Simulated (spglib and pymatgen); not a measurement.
Space group Pna2₁ (No. 33); a = 10.2639 Å, b = 9.7275 Å, c = 4.9765 Å, α = β = γ = 90.00°

```tsv
atom	site	symmetry	x	y	z
Na	4a	1	0.3695	0.0926	0.3164
V	4a	1	0.1052	0.2227	0.7798
H	4a	1	0.3137	0.3763	0.0032
H	4a	1	0.2108	0.3786	0.2305
O	4a	1	0.2216	0.3951	0.0375
O	4a	1	0.0294	0.1103	0.6049
F	4a	1	0.4838	0.2473	0.0493
F	4a	1	0.0448	0.3874	0.6201
F	4a	1	0.2478	0.7483	0.0661
F	4a	1	0.2018	0.1117	0.0005
```

Problem. Do the factor-group analysis of the Γ-point phonons.

Solution. Point group mm2, 40 atoms in the primitive cell, 120 modes. Γ = 30A1 + 30A2 + 30B1 + 30B2. Acoustic: A1 + B1 + B2. IR active: 29A1 + 29B1 + 29B2. Raman active: 29A1 + 30A2 + 29B1 + 29B2. Silent: none. (Labels as in phonopy's character tables, standard setting.)

Structure: Materials Project mp-1195646, relaxed with DFT. (spglib and pymatgen; tolerance 0.01 Å.)
